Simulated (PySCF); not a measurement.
Gas-phase reaction: 2 CH3Cl + C2H4 ⇌ CH2Cl2 + C3H8

Computed with PySCF and rigid-rotor harmonic-oscillator thermochemistry at 1 bar. Table values come from the NASA 1993 polynomials. † marks an energy on the PBE0/def2-TZVP geometry and frequencies; other levels use their own. All species are closed-shell singlets.

PBE0/def2-SVP† gives ΔH°(298 K) = -116.3 kJ.

Q: What does PBE0/def2-TZVP give, and where does the table lie?

A: PBE0/def2-TZVP: -99.8 kJ. Table: -88.6 kJ.
